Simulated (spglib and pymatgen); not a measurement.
**Ti$_{2}$VHO$_{6}$: a form to analyse**

Space group P2₁/c (No. 14); a = 8.6542 Å, b = 4.6312 Å, c = 10.1026 Å, α = 90.00°, β = 92.88°, γ = 90.00°

```json
[
 {"atom": "Ti", "site": "4e", "symmetry": "1", "x": "0.0959", "y": "0.0000", "z": "0.8802"},
 {"atom": "Ti", "site": "4e", "symmetry": "1", "x": "0.2245", "y": "0.4753", "z": "0.1208"},
 {"atom": "V", "site": "4e", "symmetry": "1", "x": "0.5914", "y": "0.4912", "z": "0.1487"},
 {"atom": "H", "site": "4e", "symmetry": "1", "x": "0.4061", "y": "0.9236", "z": "0.0555"},
 {"atom": "O", "site": "4e", "symmetry": "1", "x": "0.0740", "y": "0.2803", "z": "0.2040"},
 {"atom": "O", "site": "4e", "symmetry": "1", "x": "0.7569", "y": "0.2037", "z": "0.2140"},
 {"atom": "O", "site": "4e", "symmetry": "1", "x": "0.0903", "y": "0.7902", "z": "0.0414"},
 {"atom": "O", "site": "4e", "symmetry": "1", "x": "0.2391", "y": "0.2129", "z": "0.4495"},
 {"atom": "O", "site": "4e", "symmetry": "1", "x": "0.4157", "y": "0.7148", "z": "0.0421"},
 {"atom": "O", "site": "4e", "symmetry": "1", "x": "0.4082", "y": "0.2516", "z": "0.1967"}
]
```

Primitive lattice vectors (Å):
```
 8.6542   0.0000   0.0000
 0.0000   4.6312   0.0000
-0.5068   0.0000  10.0899
```

Problem. Give the reciprocal lattice vectors (with 2π) and the volume of the Brillouin zone.

Solution. rows in 1/Å:
```
0.7260  0.0000  0.0365
0.0000  1.3567  0.0000
0.0000  0.0000  0.6227
```

Zone volume 0.6134 Å⁻³.

Problem. Reduce the Γ-centred 4×6×4 Monkhorst–Pack mesh by symmetry and time reversal: how many points are left?

Solution. 40 of 96.

Structure: Materials Project mp-1195787, relaxed with DFT. Worked out with spglib and pymatgen to 0.01 Å.
